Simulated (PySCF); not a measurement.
Gas-phase reaction: 2 SnCl3 + 3 H2 → 2 SnH3Cl + 4 Cl

Method: PySCF energies (xtb for GFN2) plus ideal-gas RRHO corrections (1 bar). † marks an energy on the PBE0/def2-TZVP geometry and frequencies; other levels use their own. MP2 freezes the core. Open shells (unrestricted): SnCl3 (multiplicity 2), Cl (multiplicity 2); the rest are closed-shell singlets. GFN2 has no spin-polarisation term. Spin-orbit splitting is ignored; it lowers the true energy and changes the entropy of Cl. B3LYP is the form with VWN-RPA correlation. Sn: scalar-relativistic def2 core potential, no spin-orbit coupling. SnCl3, SnH3Cl: computed as isolated molecules; such fragments, hydroxides, amides, oligomers or adducts are transient or little studied in the gas. MP2 isn't extrapolated to the basis-set limit.

```json
[
 {"level": "B3LYP/def2-TZVP†", "ΔH°(298 K), kJ": "977"},
 {"level": "GFN2-xTB", "ΔH°(298 K), kJ": "1102"},
 {"level": "HF/def2-TZVP†", "ΔH°(298 K), kJ": "?"},
 {"level": "M06-2X/def2-TZVP†", "ΔH°(298 K), kJ": "1076"},
 {"level": "MP2/def2-SVP†", "ΔH°(298 K), kJ": "909"},
 {"level": "PBE0/def2-QZVP†", "ΔH°(298 K), kJ": "?"},
 {"level": "ωB97X-V/def2-TZVP†", "ΔH°(298 K), kJ": "?"}
]
```

Task: Complete the blanks.

Result: 
- HF/def2-TZVP†, ΔH°(298 K), kJ: 698
- PBE0/def2-QZVP†, ΔH°(298 K), kJ: 996
- ωB97X-V/def2-TZVP†, ΔH°(298 K), kJ: 969
